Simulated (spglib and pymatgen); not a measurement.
Space group Pbcm (No. 57); a = 5.642 Å, b = 7.753 Å, c = 13.000 Å, α = β = γ = 90.00°

```
atom  site  symmetry       x       y       z
----  ----  --------  ------  ------  ------
Y       8e         1  0.1383  0.6046  0.1045
Y       4d       ..m  0.3758  0.2468  0.2500
Si      4d       ..m  0.1424  0.8946  0.2500
Si      4c       2..  0.3953  0.2500  0.0000
Rh      8e         1  0.6435  0.4719  0.0882
```

Q: Compute the powder pattern for Ag Kα radiation (λ = 0.560885 Å).

A: Simulated powder pattern, Ag Kα, λ = 0.560885 Å (kinematic, ideal powder, no thermal factors, no anomalous dispersion; the 30 strongest lines at most, above 1 %, up to 2θ = 30°):

| 2θ (°) | d (Å) | I/Imax (%) | hkl |
|---|---|---|---|
| 5.70 | 5.642 | 14 | (100) |
| 8.30 | 3.877 | 14 | (020) |
| 8.61 | 3.734 | 12 | (112) |
| 9.66 | 3.329 | 26 | (022) |
| 9.90 | 3.250 | 9.5 | (004) |
| 10.37 | 3.103 | 9.6 | (121) |
| 11.14 | 2.889 | 9.5 | (023) |
| 11.23 | 2.867 | 13 | (122) |
| 12.14 | 2.651 | 26 | (210) |
| 12.16 | 2.647 | 31 | (114) |
| 12.40 | 2.598 | 35 | (211) |
| 12.52 | 2.572 | 33 | (123) |
| 12.93 | 2.491 | 38 | (024) |
| 13.71 | 2.350 | 44 | (130) |
| 14.14 | 2.278 | 16 | (124) |
| 14.25 | 2.261 | 100 | (213) |
| 14.87 | 2.167 | 32 | (006) |
| 15.61 | 2.066 | 26 | (133) |
| 17.60 | 1.833 | 21 | (140) |
| 19.64 | 1.644 | 9.8 | (234) |
| 20.28 | 1.593 | 23 | (136)+(314) |
| 20.50 | 1.576 | 15 | (323) |
| 21.25 | 1.521 | 24 | (217)+(330) |
| 22.89 | 1.413 | 12 | (153) |
| 22.94 | 1.411 | 13 | (400) |
| 23.12 | 1.399 | 10 | (146) |
| 23.98 | 1.350 | 13 | (340) |
| 25.55 | 1.268 | 10 | (219) |
| 27.45 | 1.182 | 9.0 | (406) |
| 28.34 | 1.146 | 10 | (346) |

Structure: Materials Project mp-504772, relaxed with DFT. Analysis: spglib and pymatgen, 0.01 Å.
